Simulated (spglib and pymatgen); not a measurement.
Space group P4/mmm (No. 123); a = b = 3.7810 Å, c = 5.4266 Å, α = β = γ = 90.00°

```csv
atom,site,symmetry,x,y,z
Na,1a,4/mmm,0.0000,0.0000,0.0000
Y,1d,4/mmm,0.5000,0.5000,0.5000
F,4i,2mm.,0.0000,0.5000,0.2661
```

**Question.** Generate every atomic position in the conventional cell.

**Answer.** 6 atoms, in fractional coordinates:

| atom | x | y | z |
|---|---|---|---|
| Na | 0.0000 | 0.0000 | 0.0000 |
| Y | 0.5000 | 0.5000 | 0.5000 |
| F | 0.0000 | 0.5000 | 0.2661 |
| F | 0.0000 | 0.5000 | 0.7339 |
| F | 0.5000 | 0.0000 | 0.2661 |
| F | 0.5000 | 0.0000 | 0.7339 |

The structure is the DFT-relaxed one (GGA, GGA+U or r2SCAN) of Materials Project entry mp-1220682. By spglib and pymatgen, symprec 0.01 Å.
